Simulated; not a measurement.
Species: H2Al, SMILES `[AlH2]` (charge 0, multiplicity 2).

Give a relaxed geometry from the program with r2SCAN-D4/def2-TZVP.

the end point of this relaxation (outside a Z-matrix the atoms follow the SMILES, hydrogens last).
Z-matrix (Å, degrees):
```
Al
H 1 1.6005
H 1 1.6005 2 117.99
```
